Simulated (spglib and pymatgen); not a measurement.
An unreduced description of a crystal follows.

```cif
data_Al2B28Li2
_chemical_formula_sum 'Al2 B28 Li2'
_space_group_name_H-M_alt 'P 1'
_space_group_IT_number 1
_cell_length_a 7.18286
_cell_length_b 5.84058
_cell_length_c 7.18286
_cell_angle_alpha 113.989
_cell_angle_beta 91.766
_cell_angle_gamma 113.989
loop_
_space_group_symop_operation_xyz
  'x, y, z'
loop_
_atom_site_label
_atom_site_type_symbol
_atom_site_fract_x
_atom_site_fract_y
_atom_site_fract_z
_atom_site_occupancy
Al1 Al 0.84425 0.94136 0.72440 1
Al2 Al 0.84425 0.44136 0.72440 1
B1 B 0.07101 0.76455 0.32640 1
B2 B 0.47885 0.40941 0.52590 1
B3 B 0.88054 0.64661 0.10091 1
B4 B 0.46774 0.23611 0.68811 1
B5 B 0.88054 0.14891 0.10091 1
B6 B 0.20965 0.47331 0.92290 1
B7 B 0.80796 0.73381 0.34789 1
B8 B 0.92854 0.61119 0.47977 1
B9 B 0.24225 0.43579 0.49764 1
B10 B 0.46774 0.73381 0.68811 1
B11 B 0.44625 0.76455 0.95116 1
B12 B 0.08888 0.27153 0.64011 1
B13 B 0.24225 0.11817 0.49764 1
B14 B 0.59962 0.61119 0.80869 1
B15 B 0.61749 0.43579 0.12240 1
B16 B 0.22076 0.14891 0.76069 1
B17 B 0.61749 0.11817 0.12240 1
B18 B 0.87453 0.82169 0.95478 1
B19 B 0.04275 0.47331 0.08980 1
B20 B 0.64575 0.40941 0.35900 1
B21 B 0.07463 0.82169 0.75468 1
B22 B 0.81397 0.06103 0.49402 1
B23 B 0.44625 0.44693 0.95116 1
B24 B 0.22076 0.64661 0.76069 1
B25 B 0.75996 0.27153 0.96903 1
B26 B 0.80796 0.23611 0.34789 1
B27 B 0.07101 0.44693 0.32640 1
B28 B 0.61387 0.06103 0.69412 1
Li1 Li 0.24405 0.09116 0.12420 1
Li2 Li 0.44445 0.79156 0.32460 1
```

Task: Reduce this cell to its standard setting and name the space group.

Result: Orthorhombic, point group mmm, Pearson symbol oI64; the primitive cell holds 32 atoms. Sites, in one of the equivalent choices of origin:

Space group Imma (No. 74); a = 5.841 Å, b = 10.313 Å, c = 8.118 Å, α = 90.00°, β = 90.00°, γ = 90.00°

| atom | site | symmetry | x | y | z |
|---|---|---|---|---|---|
| Li | 4e | mm2 | 0.0000 | 0.2500 | 0.6498 |
| Al | 4c | .2/m. | 0.2500 | 0.2500 | 0.2500 |
| B | 16j | 1 | 0.1588 | 0.5624 | 0.1644 |
| B | 8h | m.. | 0.0000 | 0.1500 | 0.3803 |
| B | 16j | 1 | 0.2489 | 0.0799 | 0.0436 |
| B | 8h | m.. | 0.0000 | 0.0855 | 0.1698 |
| B | 8h | m.. | 0.0000 | 0.6666 | 0.0320 |

Structure: Materials Project mp-8204, relaxed with DFT. Analysis: spglib and pymatgen, 0.01 Å.
